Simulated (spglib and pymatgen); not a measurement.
This cell was written in a non-standard basis with a shifted origin.

```xyz
16
Lattice="0.0000 -11.4703 5.4634 3.7724 -5.7351 0.0000 0.0000 11.4703 0.0000" Properties=species:S:1:pos:R:3 pbc="T T T"
Ba     2.5624    -8.2187     4.6030
Ba     2.5624   -13.9538     5.2981
F      0.2451     1.8229     3.5643
F      1.1074     4.6803     0.8734
F      2.5624    -4.6052     1.3651
F      0.2451    -6.7900     3.5643
F      1.1074    -1.0548     3.5643
F      1.1074     1.8229     0.8734
F      2.5624    -6.0970     3.0726
F      2.5624    -0.3619     1.3651
F      2.5624   -10.3403     3.0726
F      0.2451    -1.0548     0.8734
F      1.1074    -3.9123     3.5643
F      0.2451     7.5580     0.8734
Hf     0.6762    -5.3511     2.2189
Hf     0.6762     0.3840     2.2189
```

Find the space group, the conventional cell and the occupied Wyckoff positions.

Orthorhombic, point group mmm, Pearson symbol oS32; the primitive cell holds 16 atoms. Sites, in one of the equivalent choices of origin:

Space group Cmme (No. 67); a = 7.545 Å, b = 11.470 Å, c = 5.463 Å, α = 90.00°, β = 90.00°, γ = 90.00°

```
atom  site  symmetry       x       y       z
----  ----  --------  ------  ------  ------
Ba      4g       mm2  0.0000  0.2500  0.5636
Hf      4a       222  0.2500  0.0000  0.0000
F      16o         1  0.1928  0.1254  0.2463
F       8m       m..  0.0000  0.5650  0.1563
```

Structure: Materials Project mp-1214420, relaxed with DFT. By spglib and pymatgen, symprec 0.01 Å.
